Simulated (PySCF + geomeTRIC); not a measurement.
A geometry relaxed with PBE0-D4/def2-TZVP (PySCF + geomeTRIC), charge 0, multiplicity 1:

```xyz
6

O      1.2586    -0.3300     0.1468
Cl    -0.8638     1.8660     0.0616
H     -0.9280    -0.6915    -1.1808
H      1.8021     0.0216    -0.5600
H     -0.9143    -0.7509     1.2787
Si    -0.3592    -0.1263     0.0643
```

### Question
Write the SMILES of this molecule.

### Answer
`O[SiH2]Cl`
